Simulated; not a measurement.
# Relaxation of cell and atoms of FeCo (Pm-3m, 2 atoms in the cell) at several settings

```xyz
2
Lattice="2.8390 0.0000 0.0000 0.0000 2.8390 0.0000 0.0000 0.0000 2.8390" Properties=species:S:1:pos:R:3 pbc="T T T"
Fe     0.0000     0.0000     0.0000
Co     1.4195     1.4195     1.4195
```
Moments meant for the start (each program seeds them in its own way; μB, in the order of the atoms Fe Co): 4.0 3.0.

Base: PBE. Its settings: basis.ecutwfc = 420 eV; kpoints.mp_grid.grid = 9 9 9; hamiltonian.xc = pbe; hamiltonian.pseudopotentials = {kind: paw} (the program's default PAW files); magnetization.spin_polarized = true; scf.occupations.method = cold; scf.occupations.width = 0.1 eV. Starting volume 11.44 Å³ per atom.

Each line gives the change from the base single point and the result:

- relax: default → cell and atoms; relax.cell.p_target: default → 2 GPa: pressure 2.00 GPa; final cell a = b = c = 2.833 Å, α = β = γ = 90.00°; final volume per atom 11.37 Å³; relaxation steps 4; free energy against the base single point 0.6 meV/atom.
- relax: default → cell and atoms: pressure 0.01 GPa; final cell a = 2.8439 Å, b = 2.8439 Å, c = 2.8439 Å, α = 90.00°, β = 90.00°, γ = 90.00°; final volume per atom 11.50 Å³; relaxation steps 4; free energy against the base single point -0.2 meV/atom.
- hamiltonian.dispersion: default → d3bj; relax: default → cell and atoms [DFT, PBE-D3BJ, plane waves, default PAW files]: pressure -0.01 GPa; final cell a = 2.8148 Å, b = 2.8148 Å, c = 2.8148 Å, α = 90.00°, β = 90.00°, γ = 90.00°; final volume per atom 11.15 Å³; relaxation steps 5.

The starting cell comes from a database of computed structures (which also holds hypothetical and non-ambient phases and stackings), without a prior relaxation at this level. The magnetic order is the one reached from the typed start; others were not searched systematically. The program's pressure includes its estimate of the finite-basis (Pulay) stress.

Keys are those of the program.
